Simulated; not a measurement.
# Stack of 2H-MoSSe under 2H-WSTe, upper layer turned by 180° in a perpendicular field

Wanted: the out-of-plane response of the stack of 2H-MoSSe under 2H-WSTe, upper layer turned by 180°. A positive field points along +c.

Main program and level: unnamed code; plane-wave DFT, PBE-D3(BJ), built-in PAW.

## (1) The structure

The cell holds 6 atoms: 1 Se, 1 Mo, 2 S, 1 Te and 1 W. Its edges and angles: a = 3.308 Å, b = 3.307 Å, c = 51.557 Å, α = 90.0°, β = 90.0°, γ = 120.0°. Regions: layer 1: 2H-MoSSe, 3 atoms (1 Se, 1 Mo and 1 S); layer 2: 2H-WSTe, 3 atoms (1 Te, 1 W and 1 S). Vacuum lies along c.

## (2) Relaxation

The starting cell is a guess, so the in-plane lattice and the atoms are relaxed first, with the slab cut off from its images along the normal.

input.yaml reads:

```yaml
crystal:
  lattice:
    - [3.3075, 0.0, 0.0]
    - [-1.65375, 2.864379023, 0.0]
    - [0.0, 0.0, 51.5567215689]
  atoms:
    - { symbol: Se, position: [0.3333333333, 0.6666666667, 0.4005297345] }
    - { symbol: Mo, position: [0.0, 0.0, 0.4356061593] }
    - { symbol: S, position: [0.3333333333, 0.6666666667, 0.4663421305] }
    - { symbol: Te, position: [0.0, 0.0, 0.5274398866] }
    - { symbol: W, position: [0.3333333333, 0.6666666667, 0.5680966365] }
    - { symbol: S, position: [0.0, 0.0, 0.5994702655] }
  periodic: [true, true, false]
kpoints:
  mp_grid: { grid: [12, 12, 1] }
hamiltonian:
  xc: pbe
  dispersion: d3bj
scf:
  occupations: { method: fermi_dirac, width: 0.05 }
  convergence: { dr2_threshold: 1.0e-09 }
relax:
  f_tol: 0.004
  max_steps: 90
  cell: {}
output:
  write_potential: true
  write_density: true
  volumetric_format: npy
```

Command:

```bash
> dft run input.yaml --threads 2 --pin off --max-ram 4096MiB --backend cpu --events-out ev --progress --plain --runs-dir out
```

Numbers of over 12 decimals in the logs are rounded to 6 here.

The log of the run:

```text
Warning: relax.cell: scf.convergence.dr2_threshold = 1e-9 eV is looser than the 1.46222071816e-10 eV advised for a relaxation that steers and ends on the stress (1e-10 eV for each atom of the cell: 6, times the square of relax.cell.stress_2d_tol = 0.05 N/m over 20.3 Å (the atoms' height at the walk's start and 5 Å past either face), 2.468e-2 GPa, over a crystal's default 0.05). What an SCF threshold leaves in a stress goes as its square root, and in the free energy as the threshold itself, and one threshold admits the most on a small cell: [figures from the program's tests cut] Set scf.convergence.dr2_threshold to 1.46222071816e-10 eV or tighter. [rest of the remark cut]
Engine: dft, x86_64-unknown-linux-gnu
Pseudopotentials: kind: paw
Pseudopotential: Se, paw, valence charge 16, recommended cutoff 420 eV (normal), Se.paw
Pseudopotential: Mo, paw, valence charge 14, recommended cutoff 420 eV (normal), Mo.paw
Pseudopotential: S, paw, valence charge 6, recommended cutoff 420 eV (normal), S.paw
Pseudopotential: Te, paw, valence charge 16, recommended cutoff 420 eV (normal), Te.paw
Pseudopotential: W, paw, valence charge 14, recommended cutoff 420 eV (normal), W.paw
Functional definition: PBE
  parameter kappa = 0.804
  parameter beta = 0.066725
  exchange = pbe_x(kappa = kappa, mu = beta*pi^2/3)
  correlation = pbe_c(beta = beta)
Crystal: 6 atoms, lattice volume = 488.445 Å³
Basis set: ecut = 420 eV, 9701 PW (Γ), exchange–correlation on 48×48×720 points (8 copies of the dense FFT grid, shifted against one another)
Bands: 44, of which v1, the nominal top of the filled ones, is band 36 counted from 1 (35 counted from 0)
Symmetry: 6 space group operations
Space group: P3m1 (ITA 156), of the structure as read, at distance tolerance 7.9e-5 Å
k-points: 19 of 144 (time reversal used)
Non-local potential: Se, projectors of the file, l = 0: 2, l = 1: 2, l = 2: 3, l = 3: 1
Non-local potential: Mo, projectors of the file, l = 0: 3, l = 1: 2, l = 2: 2, l = 3: 1
Non-local potential: S, projectors of the file, l = 0: 2, l = 1: 2, l = 2: 2
Non-local potential: Te, projectors of the file, l = 0: 2, l = 1: 2, l = 2: 2, l = 3: 2
Non-local potential: W, projectors of the file, l = 0: 3, l = 1: 2, l = 2: 2, l = 3: 1
PAW form: soft (Blöchl's): semilocal exchange-correlation on the pseudo side does not see the compensation charge
PAW one-centre angular grid: Se, 590 points (default); XC on 64 Gauss nodes
PAW one-centre angular grid: Mo, 590 points (default); XC on 64 Gauss nodes
PAW one-centre angular grid: S, 110 points (default); XC on 64 Gauss nodes
PAW one-centre angular grid: Te, 590 points (default); XC on 64 Gauss nodes
PAW one-centre angular grid: W, 590 points (default); XC on 64 Gauss nodes
Initial density: superposition of atomic densities (neutral atoms: chi_scale 0, normalization atom), corrected by the library's trained network
Initial wavefunctions: pseudopotential atomic-orbital guess
Functional: x = pbe(κ = 0.804, μ = 0.219515), c = pbe(β = 0.066725)
SCF iter   1: F=—  HF=-29599.378862 eV  |F-HF|=—  |Δ(HF+E_count)|=         —  Δρ=3.80e-3  dr2=8.14e-1  ethr=1.77e-3  ⟨swp⟩=16.5  Hψ=5465  notcnv=0
preconditioner: auto → Resta (q_TF=auto, 1.983 Å⁻¹)  ε∞=2.8  [insulator: Δε(μ)=0.879 eV  Ē_g=7.455 eV  σ=0.050 eV  W_gap=1.00  n_scr=32 (ndim 8)  ℏωp=10.1 eV  f_vac=0.730  D(μ)=0.00/eV (n_scr^D=0)  ε∞_Penn≈2.8  vacuum switching on, ρ_ref=4.0e-3 e/Å³]
SCF iter   2: F=—  HF=-29599.487939 eV  |F-HF|=—  |Δ(HF+E_count)|=   1.09e-1  Δρ=1.13e-2  dr2=1.88e1  ethr=1.13e-3  ⟨swp⟩=4.0  Hψ=1562  notcnv=0  defer=31  recentre
preconditioner: auto → LDOS  [metal: Δε(μ)=0.011 eV  Ē_g=7.429 eV  σ=0.050 eV  W_gap=0.06  n_scr=32 (ndim 8)  ℏωp=10.1 eV  f_vac=0.730  D(μ)=8.32/eV (n_scr^D=28)  β→1.0]
SCF iter   3: F=—  HF=-29599.356064 eV  |F-HF|=—  |Δ(HF+E_count)|=   1.32e-1  Δρ=2.83e-3  dr2=5.37e-1  ethr=1.13e-3  ⟨swp⟩=3.8  Hψ=1443  notcnv=0  defer=7
SCF iter   4: F=—  HF=-29599.331026 eV  |F-HF|=—  |Δ(HF+E_count)|=   2.50e-2  Δρ=2.46e-3  dr2=4.63e-1  ethr=7.45e-4  ⟨swp⟩=2.1  Hψ=1171  notcnv=0  defer=13
SCF iter   5: F=—  HF=-29599.301966 eV  |F-HF|=—  |Δ(HF+E_count)|=   2.91e-2  Δρ=1.62e-3  dr2=1.57e-1  ethr=6.43e-4  ⟨swp⟩=2.4  Hψ=1107  notcnv=0  defer=13
SCF iter   6: F=—  HF=-29599.283134 eV  |F-HF|=—  |Δ(HF+E_count)|=   1.88e-2  Δρ=5.18e-4  dr2=8.16e-3  ethr=2.17e-4  ⟨swp⟩=3.4  Hψ=1397  notcnv=0  defer=25
SCF iter   7: F=—  HF=-29599.282908 eV  |F-HF|=—  |Δ(HF+E_count)|=   2.26e-4  Δρ=2.13e-4  dr2=3.29e-3  ethr=1.13e-5  ⟨swp⟩=3.1  Hψ=1369  notcnv=0  defer=25
SCF iter   8: F=—  HF=-29599.282736 eV  |F-HF|=—  |Δ(HF+E_count)|=   1.72e-4  Δρ=1.18e-4  dr2=5.71e-4  ethr=4.57e-6  ⟨swp⟩=2.6  Hψ=1143  notcnv=0  defer=25
SCF iter   9: F=—  HF=-29599.282730 eV  |F-HF|=—  |Δ(HF+E_count)|=   6.34e-6  Δρ=7.21e-5  dr2=4.08e-4  ethr=7.93e-7  ⟨swp⟩=2.2  Hψ=1156  notcnv=0  defer=25
SCF iter  10: F=—  HF=-29599.282716 eV  |F-HF|=—  |Δ(HF+E_count)|=   1.41e-5  Δρ=3.58e-5  dr2=4.99e-5  ethr=5.67e-7  ⟨swp⟩=1.7  Hψ=902  notcnv=0  defer=25
SCF iter  11: F=—  HF=-29599.282733 eV  |F-HF|=—  |Δ(HF+E_count)|=   1.69e-5  Δρ=2.28e-5  dr2=3.58e-5  ethr=6.94e-8  ⟨swp⟩=3.0  Hψ=1282  notcnv=0  defer=25
SCF iter  12: F=—  HF=-29599.282729 eV  |F-HF|=—  |Δ(HF+E_count)|=   3.38e-6  Δρ=8.72e-6  dr2=1.09e-6  ethr=4.97e-8  ⟨swp⟩=2.2  Hψ=975  notcnv=0  defer=25
SCF iter  13: F=—  HF=-29599.282595 eV  |F-HF|=—  |Δ(HF+E_count)|=   1.34e-4  Δρ=4.90e-6  dr2=3.93e-7  ethr=1.52e-9  ⟨swp⟩=3.3  Hψ=1526  notcnv=0  defer=25
SCF iter  14: F=—  HF=-29599.282595 eV  |F-HF|=—  |Δ(HF+E_count)|=   9.84e-8  Δρ=4.81e-6  dr2=4.36e-7  ethr=5.45e-10  ⟨swp⟩=2.9  Hψ=1559  notcnv=0  defer=25
SCF iter  15: F=—  HF=-29599.282595 eV  |F-HF|=—  |Δ(HF+E_count)|=   2.97e-8  Δρ=1.83e-6  dr2=3.05e-8  ethr=5.45e-10  ⟨swp⟩=2.4  Hψ=1074  notcnv=0  defer=25
SCF iter  16: F=—  HF=-29599.282595 eV  |F-HF|=—  |Δ(HF+E_count)|=   5.62e-9  Δρ=6.25e-7  dr2=1.78e-9  ethr=4.23e-11  ⟨swp⟩=3.1  Hψ=1757  notcnv=0  defer=25
SCF iter  17: F=-29599.282595 eV  HF=-29599.282595 eV  |F-HF|=1.32e-9  |Δ(HF+E_count)|=   3.20e-9  Δρ=2.23e-7  dr2=4.17e-10  ethr=1.39e-12  ⟨swp⟩=13.0  Hψ=6816  notcnv=0
SCF 1 converged in 17 iterations: F = -29599.282595 eV  dr2 = 4.17e-10
  greatest PAW one-centre occupation: 1.000 electrons in one spin orbital (limit 2), on the Se atom at site 0 (counted from 0), in its partial waves of l = 2
[...]
SCF iter   7: F=—  HF=-29599.781604 eV  |F-HF|=—  |Δ(HF+E_count)|=   1.55e-5  Δρ=4.39e-5  dr2=1.81e-4  ethr=6.73e-7  ⟨swp⟩=2.8  Hψ=1208  notcnv=0  defer=23
SCF iter   8: F=—  HF=-29599.781595 eV  |F-HF|=—  |Δ(HF+E_count)|=   8.86e-6  Δρ=3.18e-5  dr2=5.91e-5  ethr=2.51e-7  ⟨swp⟩=2.1  Hψ=1081  notcnv=0  defer=23
SCF iter   9: F=—  HF=-29599.781578 eV  |F-HF|=—  |Δ(HF+E_count)|=   1.75e-5  Δρ=1.79e-5  dr2=4.82e-6  ethr=8.21e-8  ⟨swp⟩=2.3  Hψ=998  notcnv=0  defer=23
SCF iter  10: F=—  HF=-29599.781449 eV  |F-HF|=—  |Δ(HF+E_count)|=   1.29e-4  Δρ=5.52e-6  dr2=2.80e-7  ethr=6.70e-9  ⟨swp⟩=3.0  Hψ=1323  notcnv=0  defer=23
SCF iter  11: F=—  HF=-29599.781449 eV  |F-HF|=—  |Δ(HF+E_count)|=   4.46e-8  Δρ=1.82e-6  dr2=2.65e-8  ethr=3.89e-10  ⟨swp⟩=3.2  Hψ=1679  notcnv=0  defer=23
SCF iter  12: F=—  HF=-29599.781449 eV  |F-HF|=—  |Δ(HF+E_count)|=  6.91e-11  Δρ=4.43e-7  dr2=1.72e-9  ethr=3.68e-11  ⟨swp⟩=3.2  Hψ=1670  notcnv=0  defer=23
SCF iter  13: F=-29599.781449 eV  HF=-29599.781449 eV  |F-HF|=5.09e-10  |Δ(HF+E_count)|=   2.63e-9  Δρ=1.72e-7  dr2=5.14e-10  ethr=1.39e-12  ⟨swp⟩=13.5  Hψ=6942  notcnv=0
SCF 3 converged in 13 iterations: F = -29599.781449 eV  dr2 = 5.14e-10
  Residual-converged pass: ⟨swp⟩=1.2  Hψ=915  notcnv=0  max |occ|·‖R‖ = 7.0e-9 eV (tolerance 1.0e-8 eV)  dr2=5.14e-10  dr2_onsite=1.65e-11  max |Δocc| = 2.9e-13
relax step   3: F+E_penalty+E_count = -29599.78144892 eV  Δ(F+E_penalty+E_count) = -1.166e-1 eV  max|allowed force component| = 2.037e-1 eV/Å  Δτ_max = 0.1935 Å  P = -0.685 N/m  Ω = 477.088 Å³  energy of the carried Pulay correction = +4.377e-4 eV  fix = [c, alpha, beta]  reactions: c -0.000 N/m  (13 SCF iters, accepted)
[...]
relax step   4: F+E_penalty+E_count = -29599.77180258 eV  Δ(F+E_penalty+E_count) = +9.646e-3 eV  max|allowed force component| = 1.231e-1 eV/Å  Δτ_max = 0.1624 Å  P = +0.155 N/m  Ω = 477.447 Å³  energy of the carried Pulay correction = +4.237e-4 eV  fix = [c, alpha, beta]  (13 SCF iters, rejected (line search))
[...]
relax step   5: F+E_penalty+E_count = -29599.78750338 eV  Δ(F+E_penalty+E_count) = -6.054e-3 eV  max|allowed force component| = 4.876e-2 eV/Å  Δτ_max = 0.0516 Å  P = +0.008 N/m  Ω = 477.977 Å³  energy of the carried Pulay correction = +4.031e-4 eV  fix = [c, alpha, beta]  reactions: c +0.000 N/m  (14 SCF iters, accepted)
[...]
relax step   6: F+E_penalty+E_count = -29599.78794063 eV  Δ(F+E_penalty+E_count) = -4.373e-4 eV  max|allowed force component| = 6.673e-3 eV/Å  Δτ_max = 0.0138 Å  P = +0.038 N/m  Ω = 477.496 Å³  energy of the carried Pulay correction = +4.218e-4 eV  fix = [c, alpha, beta]  reactions: c +0.000 N/m  (11 SCF iters, accepted)
[...]
relax step   7: F+E_penalty+E_count = -29599.78794479 eV  Δ(F+E_penalty+E_count) = -4.166e-6 eV  max|allowed force component| = 7.316e-4 eV/Å  Δτ_max = 0.0018 Å  P = +0.005 N/m  Ω = 477.557 Å³  energy of the carried Pulay correction = +4.194e-4 eV  fix = [c, alpha, beta]  reactions: c +0.000 N/m  (9 SCF iters, accepted)
Initial wavefunctions: pseudopotential atomic-orbital guess (no wavefunctions were taken with the density)
iter 1 solved again at ethr=1.70e-7 eV; its pass at ethr=3.10e-3 eV (dr2=1.22e-4 eV) is discarded
SCF iter   1: F=—  HF=-29599.787679 eV  |F-HF|=—  |Δ(HF+E_count)|=         —  Δρ=1.66e-5  dr2=1.85e-7  ethr=1.70e-7  ⟨swp⟩=6.4  Hψ=9734  notcnv=0
SCF iter   2: F=—  HF=-29599.787490 eV  |F-HF|=—  |Δ(HF+E_count)|=   1.89e-4  Δρ=2.82e-6  dr2=3.23e-8  ethr=2.57e-10  ⟨swp⟩=4.8  Hψ=2631  notcnv=0
SCF iter   3: F=—  HF=-29599.787490 eV  |F-HF|=—  |Δ(HF+E_count)|=   1.51e-8  Δρ=1.53e-6  dr2=4.35e-8  ethr=4.49e-11  ⟨swp⟩=3.0  Hψ=1896  notcnv=0
SCF iter   4: F=—  HF=-29599.787490 eV  |F-HF|=—  |Δ(HF+E_count)|=   3.23e-9  Δρ=6.57e-7  dr2=1.57e-8  ethr=4.49e-11  ⟨swp⟩=2.9  Hψ=1372  notcnv=0
SCF iter   5: F=-29599.787490 eV  HF=-29599.787490 eV  |F-HF|=5.68e-10  |Δ(HF+E_count)|=   1.44e-9  Δρ=2.30e-7  dr2=7.00e-10  ethr=1.39e-12  ⟨swp⟩=16.5  Hψ=8140  notcnv=0
SCF 8 converged in 5 iterations: F = -29599.787490 eV  dr2 = 7.00e-10
relax step   8: F+E_penalty+E_count = -29599.78749013 eV  Δ(F+E_penalty+E_count) = +4.547e-4 eV  max|allowed force component| = 8.079e-4 eV/Å  Δτ_max = 0.0000 Å  P = +0.008 N/m  Ω = 477.557 Å³  fix = [c, alpha, beta]  reactions: c +0.000 N/m  stress off target by 7.99e-3 N/m on what of the cell is left free  SCF on the basis re-selected at this cell (its energy is not comparable with the rows above)  (5 SCF iters)
basis re-selected at this cell: Δ(F+E_penalty+E_count) = +4.547e-4 eV, ΔP = +0.003 N/m vs the last step (what re-selecting the basis moved, of the pressure what is left beyond the Pulay correction that the steps carried, after the strain that the cell walked since its last selection, with what the two solves' SCF thresholds leave and, on support functions, any second-order correction that the steps lacked; it is no m [...]
SCF converged after 5 iterations
Free energy (F): -29599.787490 eV
Harris-Foulkes:  -29599.787490 eV  (|F-HF|=5.68e-10)
Internal energy: -29599.785513 eV  (E = F + TS)
E sigma→0 (E₀):  -29599.786501 eV
Entropy (-TS):   -0.001977 eV (-0.330 meV/atom)
Fermi energy:    -4.809711 eV
--- Per-component energies (eV) ---
  E_band       = -2128.690652
  E_kinetic    = 1408.626975
  E_local      = -457446.470445  (includes V_loc(G=0)·N_el)
  E_nonlocal   = -704.928845
  E_hartree    = 227951.394366
  E_xc         = -875.265234
  E_vxc        = -847.968623  (∫ρ·V_xc dr)
  E_paw        = -19538.575941  (= ΣΔE_a)
  E_vpaw       = -440.736978  (= ΣTr[D̂ρ^β])
  E_aug_tail   = -0.000793  (compensation charges beyond the density's cutoff)
  E_ewald      = 219607.900940
  E_disp       = -2.466536  (pairwise vdW)
  E_smearing   = -0.001977  (= −TS)
  E_closure    = -0.000000  (closes the sum)
  Σ components = -29599.787490   (vs F -29599.787490, Δ=0.00e0)
--- Forces (eV/Å), atoms counted from 1 ---
  atom   1  Se    -0.00000000     0.00000000     0.00041362
  atom   2  Mo    -0.00000000     0.00000000    -0.00055732
  atom   3  S     -0.00000000     0.00000000     0.00010694
  atom   4  Te     0.00000000    -0.00000000    -0.00021483
  atom   5  W     -0.00000000     0.00000000    -0.00055105
  atom   6  S     -0.00000000     0.00000000     0.00080900
  max |Σ_I F_I| component: 6.37e-6 eV/Å
--- 2D stress c σ (N/m, compression-positive) ---
        0.007988      -0.000000      -0.000000
        0.000000       0.007988       0.000000
       -0.000000       0.000000       0.000000
  P = ½ c Tr σ = 0.0080 N/m
--- Band table (eV; the first three rows and the last of 19) ---
  k-point 0: bands = [... 32 lower, -5.7290, -5.5014, -5.5014, -4.9377, -3.4833, -3.4833, -3.1109, -3.1109, ... 4 higher]
  k-point 1: bands = [... 32 lower, -5.9527, -5.6035, -5.6035, -4.9724, -3.6247, -3.4261, -3.3955, -3.1722, ... 4 higher]
  k-point 2: bands = [... 32 lower, -6.4697, -6.0683, -5.7521, -5.1862, -4.0333, -3.6094, -3.5525, -2.9082, ... 4 higher]
  k-point 18: bands = [... 32 lower, -8.0852, -7.0917, -6.2397, -5.1249, -4.7282, -3.4248, -3.2028, -2.9462, ... 4 higher]
  the weakly bound empty levels are not read free of the cell's end (no_gap_told)
--- Relaxed structure (7 steps of the walk, 6 accepted, 1 SCFs on fresh bases) ---
  F+E_penalty+E_count = -29599.78749013 eV   max|allowed force component| = 8.079e-4 eV/Å   (the final SCF, on the basis selected at the relaxed cell)
  cell:  # Å, volume = 477.5566 Å³
    - [3.270427, 0.0, 0]
    - [-1.635214, 2.832273, 0]
    - [0, 0, 51.5567215689]
  atoms:
    - { symbol: Se, position: [0.333333, 0.666667, 0.405768] }
    - { symbol: Mo, position: [0, -3.700743415524894e-17, 0.438527] }
    - { symbol: S, position: [0.333333, 0.666667, 0.467910] }
    - { symbol: Te, position: [0, -3.700743415524894e-17, 0.526840] }
    - { symbol: W, position: [0.333333, 0.666667, 0.564591] }
    - { symbol: S, position: [0, -3.700743415524894e-17, 0.593848] }
```

The job ended after 7.5 min (2 threads of Intel Xeon at 2.50GHz (Skylake/Cascade Lake), shared host; peak memory 0.96 GiB).

The steps of the relaxation:

```csv
step,energy less that of the first step (eV),largest force component (eV/Å),volume (Å³)
1,0.0000,1.8979,488.44
2,-0.3822,1.5011,481.08
3,-0.4989,0.2037,477.09
4,-0.4892,0.1231,477.45
5,-0.5049,0.0488,477.98
6,-0.5053,0.0067,477.50
7,-0.5053,0.0007,477.56
8*,-0.5049,0.0008,477.56
```

Relaxation steps marked * repeat the geometry before them on a plane-wave basis chosen anew for their cell, so energy and pressure can jump there. Relaxation step 4 was tried and not accepted.

Forces are held to the 6 operations that the run works with; a distortion that breaks them can't arise in this run.

```
cell as run  before  after  change
      a (Å)   3.308  3.270  -1.1 %
      b (Å)   3.307  3.270  -1.1 %
```

The atoms that moved most (Å, along periodic axes as changes of fractional coordinates times the final cell, across vacuum about the mean position):

```
atom     dx     dy      dz  length
  S6  0.000  0.000  -0.290   0.290
 Se1  0.000  0.000   0.270   0.270
  W5  0.000  0.000  -0.181   0.181
 Mo2  0.000  0.000   0.151   0.151
  S3  0.000  0.000   0.081   0.081
 Te4  0.000  0.000  -0.031   0.031
```

Final coordinates:

```cif
data_structure
_symmetry_space_group_name_H-M 'P 1'
_symmetry_Int_Tables_number 1
_cell_length_a 3.2704
_cell_length_b 3.2704
_cell_length_c 51.5567
_cell_angle_alpha 90.000
_cell_angle_beta 90.000
_cell_angle_gamma 120.000
_cell_volume 477.56
loop_
_atom_site_label
_atom_site_type_symbol
_atom_site_fract_x
_atom_site_fract_y
_atom_site_fract_z
_atom_site_occupancy
Se1 Se 0.33333 0.66667 0.40577 1
Mo2 Mo 0.00000 0.00000 0.43853 1
S3 S 0.33333 0.66667 0.46791 1
Te4 Te 0.00000 0.00000 0.52684 1
W5 W 0.33333 0.66667 0.56459 1
S6 S 0.00000 0.00000 0.59385 1
```

This step gave:

* energy at zero smearing: -29599.7865 eV

The lattice constant a goes from 3.308 to 3.270 Å.

(Continued in part 2 of 2.)

[Logs are printed without paths, hosts, clocks, repeated set-up lines and the standing remarks that a program may print on its own settings, such as how far it seeks lower states.]

[Hosts, paths, dates, database ids (printed as entryN), source tags and the programs' standing remarks are cut or masked in the printed files.]

[Maps of the electrostatic potential energy from the program leave out the sawtooth potential of an applied field or a dipole correction, so their vacuum need not be flat; planar profiles and work functions include it.]
